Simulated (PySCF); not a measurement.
Gas-phase reaction: TeF6 + 4 O2 = TeO2 + 6 FO

Energies from PySCF (xtb for GFN2), thermal terms from the rigid-rotor harmonic-oscillator model, ideal gas at 1 bar. † marks an energy on the PBE0/def2-TZVP geometry and frequencies; other levels use their own. MP2 and CCSD(T) freeze the core. Open shells (unrestricted): O2 (multiplicity 3), FO (multiplicity 2); the rest are closed-shell singlets. GFN2 has no spin-polarisation term. Spin-orbit splitting is ignored; it lowers the true energy and changes the entropy of FO. Te: scalar-relativistic def2 core potential, no spin-orbit coupling. MP2 isn't extrapolated to the basis-set limit. CCSD(T) isn't extrapolated to the basis-set limit. Warning, large T1 diagnostic: TeO2 (CCSD(T)/def2-SVP†).

| level | ΔH°(298 K), kJ |
|---|---|
| CCSD(T)/def2-SVP† | … |
| GFN2-xTB | 1530 |
| HF/def2-TZVP† | 1940 |
| M06-2X/def2-TZVP† | … |
| MP2/def2-TZVPP† | … |
| PBE/def2-SVP | 1881 |
| PBE0/def2-QZVP† | 2008 |
| PBE0/def2-TZVP | 1981 |
| r2SCAN/def2-TZVP† | … |
| ωB97M-V/def2-TZVP† | 1991 |

Q: Fill in the missing entries.

A: 
- CCSD(T)/def2-SVP†, ΔH°(298 K), kJ: 1913
- M06-2X/def2-TZVP†, ΔH°(298 K), kJ: 2116
- MP2/def2-TZVPP†, ΔH°(298 K), kJ: 2130
- r2SCAN/def2-TZVP†, ΔH°(298 K), kJ: 2010
